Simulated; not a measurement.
This concerns the energy of one form of C over another. The value is E(A) − E(B), in meV per atom.

A: C (Ia-3), 8 atoms in the cell; this is a structure built by hand that this text hasn't matched to a measured one, k-point mesh 10×10×10 on the run's own vectors.
```xyz
8
Lattice="-2.2383 2.2383 2.2383 2.2383 -2.2383 2.2383 2.2383 2.2383 -2.2383" Properties=species:S:1:pos:R:3 pbc="T T T"
C      0.4200     0.4200     0.4200
C      1.8182     0.4200    -0.4200
C      0.4200    -0.4200     1.8182
C     -0.4200     1.8182     0.4200
C      1.8182     1.8182     1.8182
C      2.6583    -0.4200     0.4200
C     -0.4200     0.4200     2.6583
C      2.6583     0.4200     1.8182
```

B: C (diamond, Fd-3m), 2 atoms in the cell, k-point mesh 16×16×16 on the run's own vectors.
```yaml
crystal:
  lattice:
    - [0.00000, 1.78581, 1.78581]
    - [1.78581, 0.00000, 1.78581]
    - [1.78581, 1.78581, 0.00000]
  atoms:
    - { symbol: C, position: [0.25000, 0.25000, 0.25000] }
    - { symbol: C, position: [0.00000, 0.00000, 0.00000] }
```

Plane-wave PAW calculations with the program, its PAW set soft_1, cutoff 420 eV. The structures are at rest with PBE; other levels are single points on them. HSE06 runs on coarser k-point meshes, mended by the PBE difference between the two meshes. Neutral cells; Fermi-Dirac smearing of at most 0.05 eV in the solids, energies taken to zero width. The lattices are those relaxed with PBE, so at other levels the solids can be strained, which adds to the spread. A dispersion term (D3(BJ), or D4 for r2SCAN) was computed beside these levels and is taken off wherever the name lacks it. Nuclei at rest; no vibrational terms. Cells are local rest points, mostly with their start's symmetry. No phonons were computed, so the higher form may be unstable once its symmetry is let go.

Give the value at the level PBE.

696 meV/atom for A less B, so C (diamond, Fd-3m) (B) lies lower.

What do the other levels give, and how wide is the spread?


```json
[
 {"Level": "HSE06", "value (meV/atom)": "732", "less PBE": "36"}
]
```

The levels span 36 meV/atom, from PBE (696) to HSE06 (732).
